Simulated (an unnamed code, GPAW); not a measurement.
# Ta2NO2 MXene monolayer in an electric field

Wanted: the out-of-plane polarisability of Ta2NO2 MXene monolayer.

Calculated with GPAW 26.7.0 and the unnamed code; unnamed-code plane waves; layer without images along its normal, relaxation of atoms and in-plane cell, in the first sound run; inputs show where later runs differ.

## Step 1: Starting point

The cell holds 5 atoms: 2 O, 2 Ta and 1 N. Its edges and angles: a = 3.155 Å, b = 3.155 Å, c = 18.922 Å, α = 90.0°, β = 90.0°, γ = 120.0°. Vacuum lies along c.

## Step 2: Relaxation

Forces are removed first; all later runs use this geometry.

input.yaml reads:

```yaml
crystal:
  lattice:
    - [3.15458, 0.0, 0.0]
    - [-1.57729, 2.7319464183, 0.0]
    - [0.0, 0.0, 18.9216887729]
  atoms:
    - { symbol: O, position: [0.3333333333, 0.6666666667, 0.3699458375] }
    - { symbol: Ta, position: [0.6666666667, 0.3333333333, 0.4342176464], spin: 1.0 }
    - { symbol: "N", position: [0.0, 0.0, 0.5] }
    - { symbol: Ta, position: [0.3333333333, 0.6666666667, 0.5657823536], spin: 1.0 }
    - { symbol: O, position: [0.6666666667, 0.3333333333, 0.6300541625] }
  periodic: [true, true, false]
magnetization:
  spin_polarized: true
kpoints:
  mp_grid: { grid: [12, 12, 1] }
hamiltonian:
  xc: pbe
scf:
  occupations: { method: fermi_dirac, width: 0.05 }
relax:
  f_tol: 0.01
  max_steps: 90
  cell: {}
```

The run is started by

```
> dft run input.yaml --threads 4 --pin off --max-ram 8192MiB --backend cpu --events-out ev --progress --plain --runs-dir out
```

Numbers of over 12 decimals in the logs are rounded to 6 here.

Log:

```text
Warning: crystal.periodic: the lattice vector that does not repeat stood 0.000° off the slab's normal, 18.922 Å along it as the deck builds it. The run solves the slab on a vector along the normal, 33.643 Å long, with every atom where it was (on the deck's vector they left 14.00 Å outside them, and the widest stretch free of ions among them is 1.24 Å). A fractional position that the run reports is one of the run's ce [...]
crystal.periodic: the lattice vector that does not repeat stood 0.000° off the slab's normal, 18.922 Å along it as the deck builds it. The run solves the slab on a vector along the normal, 33.643 Å long, with every atom where it was (on the deck's vector they left 14.00 Å outside them, and the widest stretch free of ions among them is 1.24 Å). A fractional position that the run reports is one of the run's cell, which [...]
Engine: dft, x86_64-unknown-linux-gnu
Pseudopotentials: kind: paw
Pseudopotential: O, paw, valence charge 6, recommended cutoff 420 eV (normal), O.paw
Pseudopotential: Ta, paw, valence charge 13, recommended cutoff 420 eV (normal), Ta.paw
Pseudopotential: N, paw, valence charge 5, recommended cutoff 420 eV (normal), N.paw
Functional definition: PBE
  parameter kappa = 0.804
  parameter beta = 0.066725
  exchange = pbe_x(kappa = kappa, mu = beta*pi^2/3)
  correlation = pbe_c(beta = beta)
Crystal: 5 atoms, lattice volume = 289.943 Å³
Basis set: ecut = 420 eV, 5597 PW (Γ), exchange–correlation on 48×48×450 points (8 copies of the dense FFT grid, shifted against one another)
Bands: 28, of which v1, the nominal top of the filled ones, is band 22 counted from 1 (21 counted from 0)
Symmetry: 12 space group operations
Space group: P-3m1 (ITA 164), of the structure as read, at distance tolerance 6.6e-5 Å
Magnetic group: BNS 164.85 (UNI 1315), of the structure as read, at distance tolerance 6.6e-5 Å
k-points: 19 of 144
Non-local potential: O, projectors of the file, l = 0: 2, l = 1: 2, l = 2: 1
Non-local potential: Ta, projectors of the file, l = 0: 3, l = 1: 2, l = 2: 2, l = 3: 1
Non-local potential: N, projectors of the file, l = 0: 2, l = 1: 2, l = 2: 1
PAW form: soft (Blöchl's): semilocal exchange-correlation on the pseudo side does not see the compensation charge
PAW one-centre angular grid: O, 110 points (default); XC on 64 Gauss nodes
PAW one-centre angular grid: Ta, 590 points (default); XC on 64 Gauss nodes
PAW one-centre angular grid: N, 110 points (default); XC on 64 Gauss nodes
Initial density: superposition of atomic densities (neutral atoms: chi_scale 0, normalization atom)
Starting moments: Σ|m| = 2 μB on 2 of 5 sites
Initial wavefunctions: pseudopotential atomic-orbital guess
Functional: x = pbe(κ = 0.804, μ = 0.219515), c = pbe(β = 0.066725)
SCF iter   1: F=—  HF=-21391.219865 eV  |F-HF|=—  |Δ(HF+E_count)|=         —  Δρ=3.83e-2 (↑3.83e-2 ↓3.56e-2)  dr2=1.88e1  dr2_m=1.60e-1  M=0.575 μB ∫|m|=0.711 μB  β_m=0.30  ethr=3.10e-3  ⟨swp⟩=13.3  Hψ=7816  notcnv=0
Mixer restart at iter 1: flushing history
preconditioner: auto → LDOS  [metal: Δε(μ)=0.030 eV  Ē_g=11.864 eV  σ=0.050 eV  W_gap=0.15  n_scr=20 (ndim 8)  ℏωp=11.3 eV  f_vac=0.761  D(μ)=1.48/eV (n_scr^D=10)]
spin=Collinear: LDOS preconditioning applied to the charge; magnetization (m = ρ↑ − ρ↓) channel mixes plain (no charge-response kernel on spin).
SCF iter   2: F=—  HF=-21387.797729 eV  |F-HF|=—  |Δ(HF+E_count)|=    3.42e0  Δρ=1.92e-2 (↑1.92e-2 ↓1.63e-2)  dr2=4.44e0  dr2_m=9.85e-2  M=0.414 μB ∫|m|=0.581 μB  β_m=0.43  ethr=3.10e-3  ⟨swp⟩=4.9  Hψ=3059  notcnv=0  defer=33
SCF iter   3: F=—  HF=-21386.934929 eV  |F-HF|=—  |Δ(HF+E_count)|=   8.63e-1  Δρ=6.19e-3 (↑6.19e-3 ↓5.43e-3)  dr2=1.47e-1  dr2_m=2.50e-2  M=0.230 μB ∫|m|=0.366 μB  β_m=0.59  ethr=3.10e-3  ⟨swp⟩=4.9  Hψ=3062  notcnv=0  defer=34
SCF iter   4: F=—  HF=-21387.030662 eV  |F-HF|=—  |Δ(HF+E_count)|=         —  Δρ=2.55e-3 (↑2.55e-3 ↓1.69e-3)  dr2=1.64e-2  dr2_m=9.10e-3  M=0.050 μB ∫|m|=0.106 μB  β_m=0.59  ethr=3.41e-4  ⟨swp⟩=3.4  Hψ=2480  notcnv=0  defer=34
SCF iter   5: F=—  HF=-21387.030856 eV  |F-HF|=—  |Δ(HF+E_count)|=   1.95e-4  Δρ=8.61e-4 (↑8.61e-4 ↓8.34e-4)  dr2=2.43e-4  dr2_m=1.77e-3  M=0.023 μB ∫|m|=0.058 μB  β_m=0.75  ethr=3.81e-5  ⟨swp⟩=3.7  Hψ=2510  notcnv=0  defer=33
SCF iter   6: F=—  HF=-21387.032036 eV  |F-HF|=—  |Δ(HF+E_count)|=   1.18e-3  Δρ=2.48e-4 (↑2.42e-4 ↓2.48e-4)  dr2=1.09e-4  dr2_m=1.42e-4  M=0.006 μB ∫|m|=0.018 μB  β_m=0.85  ethr=5.66e-7  ⟨swp⟩=4.4  Hψ=2936  notcnv=0  defer=34
SCF iter   7: F=—  HF=-21387.032126 eV  |F-HF|=—  |Δ(HF+E_count)|=   9.03e-5  Δρ=5.21e-5 (↑5.21e-5 ↓5.14e-5)  dr2=1.95e-5  dr2_m=5.06e-6  M=0.000 μB ∫|m|=0.003 μB  β_m=0.86  ethr=2.53e-7  ⟨swp⟩=3.4  Hψ=2518  notcnv=0  defer=34
SCF iter   8: F=—  HF=-21387.032130 eV  |F-HF|=—  |Δ(HF+E_count)|=   3.23e-6  Δρ=1.46e-5 (↑1.19e-5 ↓1.46e-5)  dr2=9.57e-7  dr2_m=2.56e-7  M=-0.000 μB ∫|m|=0.000 μB  β_m=0.90  ethr=4.53e-8  ⟨swp⟩=3.7  Hψ=2519  notcnv=0  defer=34
SCF iter   9: F=—  HF=-21387.032130 eV  |F-HF|=—  |Δ(HF+E_count)|=   4.76e-7  Δρ=4.32e-6 (↑3.48e-6 ↓4.32e-6)  dr2=1.74e-7  dr2_m=8.73e-9  M=-0.000 μB ∫|m|=0.000 μB  β_m=0.83  ethr=2.23e-9  ⟨swp⟩=3.6  Hψ=2470  notcnv=0  defer=34
SCF iter  10: F=—  HF=-21387.032130 eV  |F-HF|=—  |Δ(HF+E_count)|=   1.17e-7  Δρ=1.16e-6 (↑9.06e-7 ↓1.16e-6)  dr2=7.01e-9  dr2_m=1.92e-9  M=-0.000 μB ∫|m|=0.000 μB  β_m=0.88  ethr=4.04e-10  ⟨swp⟩=3.7  Hψ=2460  notcnv=0  defer=34
SCF iter  11: F=—  HF=-21387.032130 eV  |F-HF|=—  |Δ(HF+E_count)|=   6.83e-8  Δρ=2.32e-7 (↑2.32e-7 ↓2.00e-7)  dr2=1.74e-10  dr2_m=7.63e-11  M=-0.000 μB ∫|m|=0.000 μB  β_m=0.93  ethr=1.63e-11  ⟨swp⟩=3.6  Hψ=2453  notcnv=0  defer=34
SCF iter  12: F=-21387.032130 eV  HF=-21387.032130 eV  |F-HF|=4.00e-11  |Δ(HF+E_count)|=  8.80e-10  Δρ=5.58e-8 (↑4.44e-8 ↓5.58e-8)  dr2=9.64e-12  dr2_m=3.76e-12  M=-0.000 μB ∫|m|=0.000 μB  ethr=1.00e-12  ⟨swp⟩=1.3  Hψ=3671  notcnv=0
WARN: the starting moments were not kept: the SCF closed with an absolute magnetisation of 3.2e-6 μB, where they sum to 2 μB in size (2 sites). That is at most 0.1 of that sum. Measured as dr2_m measures the in/out step, that magnetisation stands 1.2e-12 eV from none, at or under the dr2_threshold of 1.0e-7 eV: it is no larger than a step whose dr2_m would equal this threshold. The system may hold no moment; this SCF [...]
SCF 1 converged in 12 iterations: F = -21387.032130 eV  dr2 = 9.64e-12
  greatest PAW one-centre occupation: 0.999 electrons in one spin orbital (limit 2), on the Ta atom at site 3 (counted from 0), in its partial waves of l = 0
[...]
SCF 3 converged in 7 iterations: F = -21387.472633 eV  dr2 = 4.36e-11
relax step   3: F+E_penalty+E_count = -21387.47263284 eV  Δ(F+E_penalty+E_count) = -1.045e-3 eV  max|allowed force component| = 4.337e-2 eV/Å  Δτ_max = 0.0084 Å  P = +0.086 N/m  Ω = 286.341 Å³  energy of the carried Pulay correction = +2.877e-3 eV  fix = [c, alpha, beta]  reactions: c +0.000 N/m  (7 SCF iters, dr2 threshold 1.51e-7 eV, accepted)
[...]
relax step   4: F+E_penalty+E_count = -21387.47252880 eV  Δ(F+E_penalty+E_count) = +1.040e-4 eV  max|allowed force component| = 3.246e-3 eV/Å  Δτ_max = 0.0017 Å  P = -0.020 N/m  Ω = 286.570 Å³  energy of the carried Pulay correction = +2.693e-3 eV  fix = [c, alpha, beta]  reactions: c -0.000 N/m  (6 SCF iters, dr2 threshold 1.18e-7 eV, accepted)
[...]
relax step   5: F+E_penalty+E_count = -21387.47009676 eV  Δ(F+E_penalty+E_count) = +2.432e-3 eV  max|allowed force component| = 3.109e-3 eV/Å  Δτ_max = 0.0000 Å  P = -0.086 N/m  Ω = 286.570 Å³  fix = [c, alpha, beta]  reactions: c -0.000 N/m  stress off target by 8.59e-2 N/m on what of the cell is left free  SCF on the basis re-selected at this cell (its energy is not comparable with the rows above)  (6 SCF iters)
[...]
relax step   6: F+E_penalty+E_count = -21387.47019484 eV  Δ(F+E_penalty+E_count) = -9.808e-5 eV  max|allowed force component| = 1.400e-3 eV/Å  Δτ_max = 0.0004 Å  P = -0.014 N/m  Ω = 286.459 Å³  energy of the carried Pulay correction = +8.829e-5 eV  fix = [c, alpha, beta]  reactions: c -0.000 N/m  (6 SCF iters, dr2 threshold 8.28e-9 eV, accepted)
iter 1 solved again at ethr=4.87e-7 eV; its pass at ethr=3.10e-3 eV (dr2=2.10e-4 eV) is discarded
SCF iter   1: F=—  HF=-21387.470314 eV  |F-HF|=—  |Δ(HF+E_count)|=         —  Δρ=7.86e-7 (↑7.73e-7 ↓7.86e-7)  dr2=5.21e-9  dr2_m=4.82e-12  M=0.000 μB ∫|m|=0.000 μB  β_m=0.65  ethr=4.87e-7  ⟨swp⟩=6.9  Hψ=14208  notcnv=0
eigensolver tolerance schedule: the retry pair's looser diagonalisation over-reported the residual by 40223.44 of it (diagonalisation noise at an unbounded share of the residual, at the tolerance the schedule requests for it); recorded, not acted on — ethr = c·dr2/N_el stays at c = 1.0e-1
preconditioner: auto → LDOS  [metal: Δε(μ)=0.032 eV  Ē_g=10.928 eV  σ=0.050 eV  W_gap=0.16  n_scr=18 (ndim 8)  ℏωp=11.4 eV  f_vac=0.780  D(μ)=2.12/eV (n_scr^D=12)]
spin=Collinear: LDOS preconditioning applied to the charge; magnetization (m = ρ↑ − ρ↓) channel mixes plain (no charge-response kernel on spin).
SCF iter   2: F=—  HF=-21387.470119 eV  |F-HF|=—  |Δ(HF+E_count)|=   1.96e-4  Δρ=5.65e-7 (↑5.65e-7 ↓5.58e-7)  dr2=3.98e-9  dr2_m=1.43e-12  M=0.000 μB ∫|m|=0.000 μB  β_m=0.34  ethr=1.21e-11  ⟨swp⟩=7.9  Hψ=5529  notcnv=0
SCF iter   3: F=—  HF=-21387.470119 eV  |F-HF|=—  |Δ(HF+E_count)|=  7.06e-10  Δρ=3.95e-7 (↑3.95e-7 ↓3.91e-7)  dr2=1.16e-9  dr2_m=1.61e-12  M=0.000 μB ∫|m|=0.000 μB  β_m=0.67  ethr=9.25e-12  ⟨swp⟩=2.5  Hψ=1495  notcnv=0
SCF iter   4: F=—  HF=-21387.470119 eV  |F-HF|=—  |Δ(HF+E_count)|=  1.46e-11  Δρ=2.79e-7 (↑2.78e-7 ↓2.79e-7)  dr2=1.01e-9  dr2_m=1.92e-13  M=0.000 μB ∫|m|=0.000 μB  β_m=0.62  ethr=2.69e-12  ⟨swp⟩=4.4  Hψ=3039  notcnv=0
SCF iter   5: F=—  HF=-21387.470119 eV  |F-HF|=—  |Δ(HF+E_count)|=  3.64e-12  Δρ=1.57e-7 (↑1.56e-7 ↓1.57e-7)  dr2=3.30e-10  dr2_m=6.97e-14  M=0.000 μB ∫|m|=0.000 μB  β_m=0.81  ethr=2.34e-12  ⟨swp⟩=2.7  Hψ=1584  notcnv=0
SCF iter   6: F=—  HF=-21387.470119 eV  |F-HF|=—  |Δ(HF+E_count)|=  1.46e-11  Δρ=7.69e-8 (↑7.62e-8 ↓7.69e-8)  dr2=8.69e-11  dr2_m=9.69e-15  M=0.000 μB ∫|m|=0.000 μB  β_m=0.73  ethr=1.00e-12  ⟨swp⟩=2.9  Hψ=1868  notcnv=0
SCF iter   7: F=—  HF=-21387.470119 eV  |F-HF|=—  |Δ(HF+E_count)|=  3.64e-12  Δρ=4.57e-8 (↑4.56e-8 ↓4.57e-8)  dr2=3.30e-11  dr2_m=1.65e-15  M=0.000 μB ∫|m|=0.000 μB  β_m=0.74  ethr=1.00e-12  ⟨swp⟩=1.3  Hψ=1102  notcnv=0
SCF iter   8: F=-21387.470119 eV  HF=-21387.470119 eV  |F-HF|=3.64e-11  |Δ(HF+E_count)|=  4.00e-11  Δρ=1.64e-8 (↑1.59e-8 ↓1.64e-8)  dr2=2.90e-12  dr2_m=1.41e-15  M=0.000 μB ∫|m|=0.000 μB  ethr=1.00e-12  ⟨swp⟩=10.6  Hψ=7014  notcnv=0
the starting moments were not kept: the SCF closed with an absolute magnetisation of 7.4e-8 μB, where they sum to 2 μB in size (2 sites). That is at most 0.1 of that sum. Measured as dr2_m measures the in/out step, that magnetisation stands 4.7e-16 eV from none, at or under the dr2_threshold of 2.2e-11 eV: it is no larger than a step whose dr2_m would equal this threshold.
SCF 7 converged in 8 iterations: F = -21387.470119 eV  dr2 = 2.90e-12
relax step   7: F+E_penalty+E_count = -21387.47011867 eV  Δ(F+E_penalty+E_count) = +7.617e-5 eV  max|allowed force component| = 1.402e-3 eV/Å  Δτ_max = 0.0000 Å  P = -0.015 N/m  Ω = 286.459 Å³  fix = [c, alpha, beta]  reactions: c -0.000 N/m  stress off target by 1.52e-2 N/m on what of the cell is left free  SCF on the basis re-selected at this cell (its energy is not comparable with the rows above)  (8 SCF iters)
basis re-selected at this cell: Δ(F+E_penalty+E_count) = +7.617e-5 eV, ΔP = -0.001 N/m vs the last step (what re-selecting the basis moved, of the pressure what is left beyond the Pulay correction that the steps carried, after the strain that the cell walked since its last selection, with what the two solves' SCF thresholds leave and, on support functions, any second-order correction that the steps lacked; it is no m [...]
SCF converged after 8 iterations
Magnetization: 0.0000 μB (21.5000 up, 21.5000 down)
Absolute magnetization: 0.0000 μB (∫|ρ↑−ρ↓|, with the PAW one-centre terms)
Spin contamination: 0.0000 ħ² per cell (⟨S²⟩ above its minimum at these occupations)
Per-site moments (μB) at R_I (Å): [(-2.823053925560794e-9, 0.869928), (1.1968124174605166e-8, 0.869928), (-3.6304293900422683e-9, 0.893992), (1.1968124144970169e-8, 0.869928), (-2.8230538914751933e-9, 0.869928)]
Free energy (F): -21387.470119 eV
Harris-Foulkes:  -21387.470119 eV  (|F-HF|=3.64e-11)
Internal energy: -21387.454132 eV  (E = F + TS)
E sigma→0 (E₀):  -21387.462125 eV
Entropy (-TS):   -0.015987 eV (-3.197 meV/atom)
Fermi energy:    -5.211494 eV
--- Per-component energies (eV) ---
  E_band       = -1163.654579
  E_kinetic    = 1215.684006
  E_local      = -131227.014088  (includes V_loc(G=0)·N_el)
  E_nonlocal   = 169.803880
  E_hartree    = 64834.436734
  E_xc         = -645.726972
  E_vxc        = -674.362723  (∫ρ·V_xc dr)
  E_paw        = -17236.725021  (= ΣΔE_a)
  E_vpaw       = -316.644764  (= ΣTr[D̂ρ^β])
  E_aug_tail   = 0.005346  (compensation charges beyond the density's cutoff)
  E_ewald      = 61502.081984
  E_smearing   = -0.015987  (= −TS)
  E_closure    = -0.000000  (closes the sum)
  Σ components = -21387.470119   (vs F -21387.470119, Δ=0.00e0)
--- Forces (eV/Å), atoms counted from 1 ---
  atom   1  O      0.00000000     0.00000000     0.00008185
  atom   2  Ta     0.00000000     0.00000000     0.00140164
  atom   3  N      0.00000000     0.00000000     0.00000000
  atom   4  Ta     0.00000000     0.00000000    -0.00140164
  atom   5  O     -0.00000000     0.00000000    -0.00008185
  max |Σ_I F_I| component: 1.62e-17 eV/Å
--- 2D stress c σ (N/m, compression-positive) ---
       -0.015155       0.000000      -0.000000
        0.000000      -0.015155      -0.000000
       -0.000000      -0.000000      -0.000000
  P = ½ c Tr σ = -0.0152 N/m
--- Relaxed structure (5 steps of the walk, 5 accepted, 2 SCFs on fresh bases) ---
  F+E_penalty+E_count = -21387.47011867 eV   max|allowed force component| = 1.402e-3 eV/Å   (the final SCF, on the basis selected at the relaxed cell)
  cell:  # Å, volume = 286.4591 Å³
    - [3.135568, 0, 0]
    - [-1.567784, 2.715482, 0]
    - [0, 0, 33.643378]
  atoms:
    - { symbol: O, position: [0.333333, 0.666667, 0.213639] }
    - { symbol: Ta, position: [0.666667, 0.333333, 0.245793] }
    - { symbol: N, position: [0, 0, 0.281210] }
    - { symbol: Ta, position: [0.333333, 0.666667, 0.316626] }
    - { symbol: O, position: [0.666667, 0.333333, 0.348781] }
```

Wall time 24 s (4 threads of AMD EPYC 9R14 (Zen 4), shared host); peak memory 0.85 GiB; 86 s of CPU time.

The steps of the relaxation:

```csv
step,energy less that of the first step (eV),largest force component (eV/Å),volume (Å³)
1,0.0000,2.2226,289.94
2,-0.4395,0.0492,287.16
3,-0.4405,0.0434,286.34
4,-0.4404,0.0032,286.57
5*,-0.4380,0.0031,286.57
6,-0.4381,0.0014,286.46
7*,-0.4380,0.0014,286.46
```

Relaxation steps marked * repeat the geometry before them on a plane-wave basis chosen anew for their cell, so energy and pressure can jump there.

Forces are held to the 12 operations that the run works with; a distortion that breaks them can't arise in this run.

```csv
cell as run,before,after,change
a (Å),3.155,3.136,-0.6 %
b (Å),3.155,3.136,-0.6 %
```

The atoms that moved most (Å, along periodic axes as changes of fractional coordinates times the final cell, across vacuum about the mean position):

```csv
atom,dx,dy,dz,length
O1,0.000,0.000,0.188,0.188
O5,0.000,0.000,-0.188,0.188
Ta4,0.000,0.000,-0.053,0.053
Ta2,0.000,0.000,0.053,0.053
```

Final coordinates:

```xyz
5
Lattice="3.1356 0.0000 0.0000 -1.5678 2.7155 0.0000 0.0000 0.0000 33.6434" Properties=species:S:1:pos:R:3
O     0.0000    1.8103    7.1875
Ta    1.5678    0.9052    8.2693
N     0.0000    0.0000    9.4608
Ta    0.0000    1.8103   10.6524
O     1.5678    0.9052   11.7342
```

Numbers from this step:

| Property | Result |
| --- | --- |
| free energy | -21387.4701 eV |
| smearing term TS | 0.01599 eV |
| symmetry operations | 12 |

The relaxation lowered the energy of the cell by 0.438 eV.

[end of part 1 of 2]

[Logs are printed without paths, hosts, clocks, repeated set-up lines and the standing remarks that a program may print on its own settings, such as how far it seeks lower states.]

[Hosts, paths, dates, database ids (printed as entryN), source tags and the programs' standing remarks are cut or masked in the printed files.]
